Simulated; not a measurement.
**C on Al(100): change of the work function**

How does C on the hollow site change the work function of Al(100) as the layer fills?

Method: plane-wave DFT, LDA, built-in PAW.

Most raw output is cut from this account.

In doubt: Bader basins on short bonds can need a finer grid (steps 3, 4, 5), which would bear on Bader charges.

## 1. The starting structure

The cell holds 4 atoms: 4 Al. Cell: a = 2.864 Å, b = 2.864 Å, c = 24.075 Å, α = 90.0°, β = 90.0°, γ = 90.0°. Vacuum lies along c.

## 2. The clean slab

The bare slab comes first, as the zero from which every change is counted. The two lowest layers are held at bulk places and the upper ones relax. The dipole correction removes the false field that a one-sided slab makes across the periodic vacuum, so each face gets a flat vacuum level of its own.

The input, input.yaml:

```yaml
crystal:
  lattice:
    - [2.8637824638, 0.0, 0.0]
    - [0.0, 2.8637824638, 0.0]
    - [0.0, 0.0, 24.075]
  atoms:
    - { symbol: Al, position: [0.5, 0.5, 0.3738317757] }
    - { symbol: Al, position: [0.0, 0.0, 0.4579439252] }
    - { symbol: Al, position: [0.5, 0.5, 0.5420560748] }
    - { symbol: Al, position: [0.0, 0.0, 0.6261682243] }
kpoints:
  mp_grid: { grid: [10, 10, 1] }
hamiltonian:
  xc: lda
scf:
  occupations: { method: fermi_dirac, width: 0.1 }
  convergence: { dr2_threshold: 1.0e-08 }
efield:
  axis: 3
  dipole_correction: true
  ramp_position: 0.97
  ramp_width: 0.06
relax:
  f_tol: 0.02
  max_steps: 60
  constraints: [{ sites: [0, 1] }]
output:
  write_potential: true
  write_density: true
  volumetric_format: npy
```

Launch:

```bash
$ dft run input.yaml --threads 4 --pin off --max-ram 6144MiB --backend cpu --events-out ev --progress --plain --runs-dir out
```

It took 3.5 s on 4 threads of Arm Neoverse V1, shared host; peak memory 0.36 GiB.

Relaxation path:

```csv
step,energy less that of the first step (eV),largest force component (eV/Å)
1,0.0000,0.1003
2,-0.0022,0.0209
3,-0.0024,0.0026
```

The run keeps the 8 symmetry operations that it works with, so distortions that break them were not tested.

The atoms that moved most (Å):

```csv
atom,dx,dy,dz,length
Al4,0.000,0.000,0.042,0.042
Al3,0.000,0.000,0.041,0.041
```

The relaxed structure:

```xyz
4
Lattice="2.8638 0.0000 0.0000 0.0000 2.8638 0.0000 0.0000 0.0000 24.0750" Properties=species:S:1:pos:R:3
Al    1.4319    1.4319    9.0000
Al    0.0000    0.0000   11.0250
Al    1.4319    1.4319   13.0907
Al    0.0000    0.0000   15.1169
```

This step gave:

```yaml
energy_at_zero_smearing: -2050.2877 eV
work_function_upper_face: 4.490 eV
dipole_along_the_normal: 3.69e-5 e·Å
```

Running mean over 2.025 Å of the planar mean; the ramp of the sawtooth is left out. The electron's electrostatic potential energy less the Fermi level by z:

z (Å), electron's electrostatic potential energy less the Fermi level (eV) and a bar from the least value:
```
        3       4.49 ##############################
        4       4.49 ##############################
        5       4.49 ##############################
        6       4.42 ##############################
        7       3.69 ###########################
        8      -0.37 ##############
        9      -4.07 ##
       10      -4.50 
       11      -4.55 
       12      -4.43 
       13      -4.54 
       14      -4.51 
       15      -4.20 #
       16      -0.95 ############
       17       3.42 ##########################
       18       4.40 ##############################
       19       4.48 ##############################
       20       4.49 ##############################
       21       4.49 ##############################
```

The relaxation took 3 steps and lowered the energy by 0.0024 eV; the largest force on the free atoms ends at 0.0026 eV/Å.

The work function of the upper face is 4.49 eV.

## 3. Adsorbate added, k-mesh 4×4×1, coverage 0.111 ML

System of this step: Al36C (C/Al(100)). The cell holds 37 atoms: 36 Al and 1 C. Cell: a = 8.591 Å, b = 8.591 Å, c = 24.617 Å, α = 90.0°, β = 90.0°, γ = 90.0°. Vacuum lies along c.

The clean slab as it ended is repeated in the plane and the adsorbate is set on one face; the cell's size fixes the coverage, and the k-mesh shrinks with it to keep the sampling density about even. Adsorbate and upper layers relax, since the dipole depends on the height.

The input, input.yaml:

```yaml
crystal:
  lattice:
    - [8.5913473914, 0.0, 0.0]
    - [0.0, 8.5913473914, 0.0]
    - [0.0, 0.0, 24.6169415855]
  atoms:
    - { symbol: Al, position: [0.1666666667, 0.1666666667, 0.365601875] }
    - { symbol: Al, position: [0.0, 0.0, 0.4478622968] }
    - { symbol: Al, position: [0.1666666667, 0.1666666667, 0.5317763165] }
    - { symbol: Al, position: [0.0, 0.0, 0.6140869097] }
    - { symbol: Al, position: [0.1666666667, 0.5, 0.365601875] }
    - { symbol: Al, position: [0.0, 0.3333333333, 0.4478622968] }
    - { symbol: Al, position: [0.1666666667, 0.5, 0.5317763165] }
    - { symbol: Al, position: [0.0, 0.3333333333, 0.6140869097] }
[... 25 atom lines left out ...]
    - { symbol: Al, position: [0.6666666667, 0.6666666667, 0.4478622968] }
    - { symbol: Al, position: [0.8333333333, 0.8333333333, 0.5317763165] }
    - { symbol: Al, position: [0.6666666667, 0.6666666667, 0.6140869097] }
    - { symbol: C, position: [0.1666666667, 0.1666666667, 0.634398125] }
kpoints:
  mp_grid: { grid: [4, 4, 1] }
hamiltonian:
  xc: lda
scf:
  occupations: { method: fermi_dirac, width: 0.1 }
  convergence: { dr2_threshold: 1.0e-08 }
efield:
  axis: 3
  dipole_correction: true
  ramp_position: 0.97
  ramp_width: 0.06
relax:
  f_tol: 0.02
  max_steps: 60
  constraints:
    - { sites: [0, 1, 4, 5, 8, 9, 12, 13, 16, 17, 20, 21, 24, 25, 28, 29, 32, 33] }
output:
  bader: true
  write_potential: true
  write_density: true
  volumetric_format: npy
```

Run time: 3.8 min. Hardware: 4 threads; peak memory 3.1 GiB.

Relaxation path:

```csv
step,energy less that of the first step (eV),largest force component (eV/Å)
1,0.0000,1.3856
2,-0.2975,1.0780
3,-0.4597,0.4812
4,-0.5248,0.2318
5,-0.5296,0.0423
6,-0.5298,0.0031
```

Forces are held to the 8 operations that the run works with; a distortion that breaks them can't arise in this run.

The atoms that moved most (Å):

```csv
atom,dx,dy,dz,length
C37,0.000,0.000,-0.605,0.605
Al3,0.000,0.000,-0.159,0.159
Al4,-0.023,-0.023,-0.151,0.154
Al8,-0.023,0.023,-0.151,0.154
Al16,0.023,-0.023,-0.151,0.154
Al20,0.023,0.023,-0.151,0.154
Al36,0.000,0.000,-0.148,0.148
Al19,0.009,0.009,-0.124,0.125
```

Final coordinates:

```cif
data_structure
_symmetry_space_group_name_H-M 'P 1'
_symmetry_Int_Tables_number 1
_cell_length_a 8.5913
_cell_length_b 8.5913
_cell_length_c 24.6169
_cell_angle_alpha 90.000
_cell_angle_beta 90.000
_cell_angle_gamma 90.000
_cell_volume 1817.01
loop_
_atom_site_label
_atom_site_type_symbol
_atom_site_fract_x
_atom_site_fract_y
_atom_site_fract_z
_atom_site_occupancy
Al1 Al 0.16667 0.16667 0.36560 1
Al2 Al 0.00000 0.00000 0.44786 1
Al3 Al 0.16667 0.16667 0.52531 1
Al4 Al 0.99737 0.99737 0.60795 1
Al5 Al 0.16667 0.50000 0.36560 1
Al6 Al 0.00000 0.33333 0.44786 1
Al7 Al 0.16667 0.50673 0.52793 1
Al8 Al 0.99737 0.33596 0.60795 1
Al9 Al 0.16667 0.83333 0.36560 1
Al10 Al 0.00000 0.66667 0.44786 1
Al11 Al 0.16667 0.82661 0.52793 1
Al12 Al 0.99972 0.66667 0.61058 1
Al13 Al 0.50000 0.16667 0.36560 1
Al14 Al 0.33333 0.00000 0.44786 1
Al15 Al 0.50673 0.16667 0.52793 1
Al16 Al 0.33596 0.99737 0.60795 1
Al17 Al 0.50000 0.50000 0.36560 1
Al18 Al 0.33333 0.33333 0.44786 1
Al19 Al 0.50102 0.50102 0.52673 1
Al20 Al 0.33596 0.33596 0.60795 1
Al21 Al 0.50000 0.83333 0.36560 1
Al22 Al 0.33333 0.66667 0.44786 1
Al23 Al 0.50102 0.83231 0.52673 1
Al24 Al 0.33361 0.66667 0.61058 1
Al25 Al 0.83333 0.16667 0.36560 1
Al26 Al 0.66667 0.00000 0.44786 1
Al27 Al 0.82661 0.16667 0.52793 1
Al28 Al 0.66667 0.99972 0.61058 1
Al29 Al 0.83333 0.50000 0.36560 1
Al30 Al 0.66667 0.33333 0.44786 1
Al31 Al 0.83231 0.50102 0.52673 1
Al32 Al 0.66667 0.33361 0.61058 1
Al33 Al 0.83333 0.83333 0.36560 1
Al34 Al 0.66667 0.66667 0.44786 1
Al35 Al 0.83231 0.83231 0.52673 1
Al36 Al 0.66667 0.66667 0.60806 1
C37 C 0.16667 0.16667 0.60981 1
```

This step gave:

| Property | Result |
| --- | --- |
| energy at zero smearing | -18695.0136 eV |
| work function, upper face | 4.374 eV |
| work function, lower face | 4.469 eV |
| dipole along the normal | 0.03858 e·Å |
| step between the vacuum levels | -0.09458 eV |

Running mean over 2.025 Å of the planar mean; the ramp of the sawtooth is left out. Electron's electrostatic potential energy less the Fermi level against z:

```csv
z (Å),electron's electrostatic potential energy less the Fermi level (eV)
4,4.47
5,4.46
6,4.40
7,3.66
8,-0.419
9,-4.13
10,-4.51
11,-4.60
12,-4.80
13,-4.60
14,-4.79
15,-4.65
16,-0.725
17,3.57
18,4.31
19,4.37
20,4.37
21,4.37
```

The relaxation took 6 steps and lowered the energy by 0.53 eV; the largest force on the free atoms ends at 0.0031 eV/Å.

The covered face has 4.37 eV, -0.12 eV against the clean one; the bare back face has moved by -0.02 eV, a measure of how thin the slab is. The added atoms end 0.0 Å under the highest substrate atom on average, so this is no overlayer any more.

## 4. The covered slab, k-mesh 5×5×1, coverage 0.25 ML

System of this step: Al16C (C/Al(100)). The cell holds 17 atoms: 16 Al and 1 C. Cell: a = 5.728 Å, b = 5.728 Å, c = 24.617 Å, α = 90.0°, β = 90.0°, γ = 90.0°. Vacuum lies along c.

Another coverage, to see how the dipoles act on each other as their distance changes.

The input, input.yaml:

```yaml
crystal:
  lattice:
    - [5.7275649276, 0.0, 0.0]
    - [0.0, 5.7275649276, 0.0]
    - [0.0, 0.0, 24.6169415855]
  atoms:
    - { symbol: Al, position: [0.25, 0.25, 0.365601875] }
    - { symbol: Al, position: [0.0, 0.0, 0.4478622968] }
    - { symbol: Al, position: [0.25, 0.25, 0.5317763165] }
    - { symbol: Al, position: [0.0, 0.0, 0.6140869097] }
    - { symbol: Al, position: [0.25, 0.75, 0.365601875] }
    - { symbol: Al, position: [0.0, 0.5, 0.4478622968] }
    - { symbol: Al, position: [0.25, 0.75, 0.5317763165] }
    - { symbol: Al, position: [0.0, 0.5, 0.6140869097] }
    - { symbol: Al, position: [0.75, 0.25, 0.365601875] }
    - { symbol: Al, position: [0.5, 0.0, 0.4478622968] }
    - { symbol: Al, position: [0.75, 0.25, 0.5317763165] }
    - { symbol: Al, position: [0.5, 0.0, 0.6140869097] }
    - { symbol: Al, position: [0.75, 0.75, 0.365601875] }
    - { symbol: Al, position: [0.5, 0.5, 0.4478622968] }
    - { symbol: Al, position: [0.75, 0.75, 0.5317763165] }
    - { symbol: Al, position: [0.5, 0.5, 0.6140869097] }
    - { symbol: C, position: [0.25, 0.25, 0.634398125] }
kpoints:
  mp_grid: { grid: [5, 5, 1] }
hamiltonian:
  xc: lda
scf:
  occupations: { method: fermi_dirac, width: 0.1 }
  convergence: { dr2_threshold: 1.0e-08 }
efield:
  axis: 3
  dipole_correction: true
  ramp_position: 0.97
  ramp_width: 0.06
relax:
  f_tol: 0.02
  max_steps: 60
  constraints: [{ sites: [0, 1, 4, 5, 8, 9, 12, 13] }]
output:
  bader: true
  dos: { projected: true, e_range: [-8, 4] }
  write_potential: true
  write_density: true
  volumetric_format: npy
  elf: true
```

Run time: 80 s. Hardware: 4 threads; peak memory 1.1 GiB.

Relaxation path:

```csv
step,energy less that of the first step (eV),largest force component (eV/Å)
1,0.0000,1.4584
2,-0.2459,1.1892
3,-0.4335,0.3250
4,-0.4814,0.0879
5,-0.4863,0.0439
6,-0.4871,0.0214
7,-0.4872,0.0029
```

Forces are held to the 8 operations that the run works with; a distortion that breaks them can't arise in this run.

The atoms that moved most (Å):

```csv
atom,dx,dy,dz,length
C17,0.000,0.000,-0.542,0.542
Al7,0.000,0.000,-0.080,0.080
Al11,0.000,0.000,-0.080,0.080
Al15,0.000,0.000,-0.079,0.079
Al3,0.000,0.000,-0.071,0.071
Al4,-0.039,-0.039,-0.005,0.055
Al8,-0.039,0.039,-0.005,0.055
Al12,0.039,-0.039,-0.005,0.055
```

The relaxed structure:

```xyz
17
Lattice="5.7276 0.0000 0.0000 0.0000 5.7276 0.0000 0.0000 0.0000 24.6169" Properties=species:S:1:pos:R:3
Al    1.4319    1.4319    9.0000
Al    0.0000    0.0000   11.0250
Al    1.4319    1.4319   13.0198
Al   -0.0386   -0.0386   15.1122
Al    1.4319    4.2957    9.0000
Al    0.0000    2.8638   11.0250
Al    1.4319    4.2957   13.0108
Al   -0.0386    2.9024   15.1122
Al    4.2957    1.4319    9.0000
Al    2.8638    0.0000   11.0250
Al    4.2957    1.4319   13.0108
Al    2.9024   -0.0386   15.1122
Al    4.2957    4.2957    9.0000
Al    2.8638    2.8638   11.0250
Al    4.2957    4.2957   13.0116
Al    2.9024    2.9024   15.1122
C     1.4319    1.4319   15.0748
```

This step gave:

```yaml
energy_at_zero_smearing: -8443.2505 eV
work_function_upper_face: 4.221 eV
work_function_lower_face: 4.418 eV
dipole_along_the_normal: 0.03574 e·Å
step_between_the_vacuum_levels: -0.1971 eV
```

The density of states has structure finer than the step of the table below, so its rows give means over 0.25 eV, whole bins alone (the curve runs from -8 to 1.98 eV). Peaks (eV: height): -4.510: 36.0, -1.620: 21.8, 0.210: 22.1, 0.390: 18.3, 0.870: 19.4, 1.770: 17.2, 1.830: 36.8.

Table of density of states by energy, zero at the Fermi level; means over each step:

```csv
energy (eV),density of states (states/eV a cell)
-7.75,2.03
-7.50,4.62
-7.25,5.01
-7.00,3.44
-6.75,4.05
-6.50,6.19
-6.25,4.33
-6.00,3.41
-5.75,4.39
-5.50,5.74
-5.25,6.11
-5.00,4.25
-4.75,5.04
-4.50,8.28
-4.25,2.43
-4.00,7.37
-3.75,6.04
-3.50,4.27
-3.25,7.40
-3.00,7.32
-2.75,5.05
-2.50,5.50
-2.25,6.11
-2.00,7.02
-1.75,8.52
-1.50,6.65
-1.25,5.55
-1.00,5.73
-0.75,6.14
-0.50,5.35
-0.25,10.2
0.00,5.54
0.25,12.5
0.50,4.66
0.75,9.08
1.00,9.30
1.25,4.75
1.50,6.47
1.75,11.4
```

Projected DOS per atom over height of the atomic layer and energy from the Fermi level. Layers: Al4 Al4 Al4 Al4C from below.

Values in states/eV, 22 rows by 4 columns, each cell a mean:
```
0.60 0.42 0.46 0.52
0.35 0.30 0.20 0.36
0.71 0.48 0.45 0.43
0.57 0.47 0.59 0.47
0.46 0.31 0.36 0.42
0.49 0.23 0.40 0.41
0.43 0.31 0.29 0.32
0.46 0.43 0.33 0.32
0.62 0.43 0.43 0.39
0.40 0.33 0.30 0.33
0.44 0.32 0.33 0.39
0.39 0.32 0.34 0.41
0.34 0.39 0.31 0.32
0.26 0.26 0.27 0.33
0.32 0.30 0.39 0.45
0.29 0.27 0.28 0.35
0.30 0.36 0.27 0.32
0.19 0.27 0.21 0.20
0.24 0.33 0.35 0.43
0.17 0.24 0.23 0.24
0.22 0.32 0.29 0.23
0.09 0.18 0.18 0.12
```
Columns: height of the atomic layer (Å) from 9 to 15.1; rows upwards: energy from the Fermi level (eV) from -7.96 to 1.95.

ELF in the ca plane at fractional y = 0.250, with atoms of Al and C within 0.2 Å of it. It is the smooth field of the valence electrons, not physical close to the nuclei.

Ten even steps from '0' (0.00) to '9' (0.82), each cell a mean:
```
00124789987667666788764334432100000000000000
00136898667655556765676433332100000000000000
00258983114543346511157533332110000000000000
01258972412543345303146533332110000000000000
00258983114543346511157533332110000000000000
00136898667655556765676433332100000000000000
00124789987667666788764334432100000000000000
00124689877677766777643356653100000000000000
00136899877666666776544678874200000000000000
00257996336654456741257888986310000000000000
01368972313543346501059953896310000000000000
01368972313543346501059953896310000000000000
00257996336654456741157888986310000000000000
00135899887666666776544689874200000000000000
00124689876677766777643356653100000000000000
```
Columns run along c (16.0 Å, from fractional 0.25 to 0.90 of the cell), rows up along a (5.7 Å). Atoms in or near the plane, at fractional coordinates: Al at (0.37, 0.25), Al at (0.53, 0.25), Al at (0.37, 0.75), Al at (0.53, 0.75), C at (0.61, 0.25).

Electrostatic potential energy in the ca plane at fractional y = 0.250, with atoms of Al and C within 0.2 Å of it. With pseudopotentials it is smooth inside the atoms' cores, unlike the true potential.

Values in eV, 8 rows by 16 columns, each cell a mean:
```
  4   3  -4  -7   0   0  -5  -7   0   0   3   4   4   4   4   4
  4   2 -13 -13  -1   1 -13 -13  -1   2   4   4   4   4   4   4
  4   2 -12 -14  -1   1 -12 -14  -1   2   3   4   4   4   4   4
  4   3  -2  -3   0   0  -2  -3   0   0   3   4   4   4   4   4
  4   3  -4  -7   0   0  -5  -7  -1  -2   3   4   4   4   4   4
  4   2 -13 -13  -1   1 -13 -13 -12 -16   3   4   4   4   4   4
  4   2 -12 -14  -1   1 -12 -14  -9 -12   3   4   4   4   4   4
  4   3  -2  -3   0   0  -2  -4   0   0   3   4   4   4   4   4
```
Columns run along c (16.0 Å, from fractional 0.25 to 0.90 of the cell; values clipped at the 3rd and 97th percentile), rows up along a (5.7 Å). Atoms in or near the plane, at fractional coordinates: Al at (0.37, 0.25), Al at (0.53, 0.25), Al at (0.37, 0.75), Al at (0.53, 0.75), C at (0.61, 0.25).

Valence density in the ca plane at fractional y = 0.250, with atoms of Al and C within 0.2 Å of it. It is the smooth field of the valence electrons, not physical close to the nuclei.

Values in e/Å³, 8 rows by 16 columns, each cell a mean:
```
0.0 0.0 0.2 0.2 0.2 0.2 0.2 0.2 0.2 0.1 0.0 0.0 0.0 0.0 0.0 0.0
0.0 0.0 0.1 0.1 0.2 0.1 0.2 0.1 0.2 0.1 0.0 0.0 0.0 0.0 0.0 0.0
0.0 0.0 0.1 0.2 0.2 0.1 0.2 0.2 0.2 0.1 0.0 0.0 0.0 0.0 0.0 0.0
0.0 0.0 0.1 0.2 0.2 0.2 0.2 0.2 0.2 0.1 0.0 0.0 0.0 0.0 0.0 0.0
0.0 0.0 0.2 0.2 0.2 0.2 0.2 0.2 0.3 0.4 0.1 0.0 0.0 0.0 0.0 0.0
0.0 0.0 0.1 0.1 0.2 0.1 0.2 0.2 0.9 1.2 0.1 0.0 0.0 0.0 0.0 0.0
0.0 0.0 0.1 0.2 0.2 0.2 0.2 0.2 0.8 1.0 0.1 0.0 0.0 0.0 0.0 0.0
0.0 0.0 0.1 0.2 0.2 0.2 0.2 0.2 0.2 0.3 0.1 0.0 0.0 0.0 0.0 0.0
```
Columns run along c (16.0 Å, from fractional 0.25 to 0.90 of the cell), rows up along a (5.7 Å). Atoms in or near the plane, at fractional coordinates: Al at (0.37, 0.25), Al at (0.53, 0.25), Al at (0.37, 0.75), Al at (0.53, 0.75), C at (0.61, 0.25).

The relaxation took 7 steps and lowered the energy by 0.49 eV; the largest force on the free atoms ends at 0.0029 eV/Å.

By hand: a sheet of dipoles makes a step −p/(ε₀A) in the electron's potential. With e/ε₀ = 180.95 V·Å, p = 0.03574 e·Å and A = 32.80 Å², that is −180.95 × (0.03574) / 32.80 = -0.197 eV, and the two vacuum levels of the run differ by -0.197 eV.

The covered face has 4.22 eV, -0.27 eV against the clean one; the bare back face has moved by -0.07 eV, a measure of how thin the slab is. The added atoms end 0.0 Å under the highest substrate atom on average, so this is no overlayer any more.

## 5. Adsorbate added, k-mesh 5×5×1, coverage 0.5 ML

System of this step: Al8C (C/Al(100)). The cell holds 18 atoms: 16 Al and 2 C. Its edges and angles: a = 5.728 Å, b = 5.728 Å, c = 24.617 Å, α = 90.0°, β = 90.0°, γ = 90.0°. Vacuum lies along c.

input.yaml, as its differences from that of step 4:

```diff
@@ -23,2 +23,3 @@
     - { symbol: C, position: [0.25, 0.25, 0.634398125] }
+    - { symbol: C, position: [0.75, 0.75, 0.634398125] }
 kpoints:
@@ -45,2 +46 @@
   volumetric_format: npy
-  elf: true
```

Wall time 79 s (4 threads); peak memory 1.1 GiB; 5.2 min of CPU time.

The steps of the relaxation:

```csv
step,energy less that of the first step (eV),largest force component (eV/Å)
1,0.0000,1.3058
2,-0.3273,0.8136
3,-0.4768,0.2671
4,-0.4896,0.1426
5,-0.4957,0.0090
```

Forces are held to the 16 operations that the run works with; a distortion that breaks them can't arise in this run.

The atoms that moved most (Å):

```csv
atom,dx,dy,dz,length
C18,0.000,0.000,-0.457,0.457
C17,0.000,0.000,-0.457,0.457
Al4,0.000,0.000,-0.221,0.221
Al8,0.000,0.000,-0.221,0.221
Al16,0.000,0.000,-0.221,0.221
Al12,0.000,0.000,-0.221,0.221
Al3,0.000,0.000,-0.111,0.111
Al15,0.000,0.000,-0.111,0.111
```

The relaxed structure:

```
Al C
1.0
     5.72756    0.00000    0.00000
     0.00000    5.72756    0.00000
     0.00000    0.00000   24.61694
Al C
16 2
Cartesian
  1.4319 1.4319 9.0000
  0.0000 0.0000 11.0250
  1.4319 1.4319 12.9802
  0.0000 0.0000 14.8957
  1.4319 4.2957 9.0000
  0.0000 2.8638 11.0250
  1.4319 4.2957 12.9871
  0.0000 2.8638 14.8957
  4.2957 1.4319 9.0000
  2.8638 0.0000 11.0250
  4.2957 1.4319 12.9871
  2.8638 0.0000 14.8957
  4.2957 4.2957 9.0000
  2.8638 2.8638 11.0250
  4.2957 4.2957 12.9802
  2.8638 2.8638 14.8957
  1.4319 1.4319 15.1595
  4.2957 4.2957 15.1595
```

The density of states has structure finer than the step of the table below, so its rows give means over 0.5 eV, whole bins alone (the curve runs from -8 to 1.98 eV). Peaks (eV: height): -5.11: 27.8, -4.78: 22.3, -4.18: 15.3, -0.15: 21.4, 0.72: 19.3, 0.99: 17.5, 1.62: 15.3.

Density of states against energy, zero at the Fermi level; means over each step:

energy (eV), density of states (states/eV a cell) and a bar from the least value:
```
     -7.5        2.9 
     -7.0        4.6 #########
     -6.5        4.4 ########
     -6.0        4.2 #######
     -5.5        5.9 ###############
     -5.0        7.8 ##########################
     -4.5        4.5 ########
     -4.0        6.4 ###################
     -3.5        5.1 ############
     -3.0        6.3 ##################
     -2.5        7.3 #######################
     -2.0        7.4 ########################
     -1.5        6.3 ##################
     -1.0        5.3 #############
     -0.5        6.4 ##################
      0.0        7.7 #########################
      0.5        8.5 #############################
      1.0        8.6 ##############################
      1.5        7.1 ######################
```

The relaxation took 5 steps and lowered the energy by 0.50 eV; the largest force on the free atoms ends at 0.0090 eV/Å.

The covered face has 3.86 eV, -0.63 eV against the clean one; the bare back face has moved by -0.18 eV, a measure of how thin the slab is.

(Continued in part 2 of 2.)

[Logs are printed without paths, hosts, clocks, repeated set-up lines and the standing remarks that a program may print on its own settings, such as how far it seeks lower states.]

[Hosts, paths, dates, database ids (printed as entryN), source tags and the programs' standing remarks are cut or masked in the printed files.]

[Maps of the electrostatic potential energy from the program leave out the sawtooth potential of an applied field or a dipole correction, so their vacuum need not be flat; planar profiles and work functions include it.]

[The density of states shown here was stored with 400 of the rows of the run's finer table, so its peaks can read low, often by over a quarter, or be missed, and its means over a window can be off by a tenth or more.]
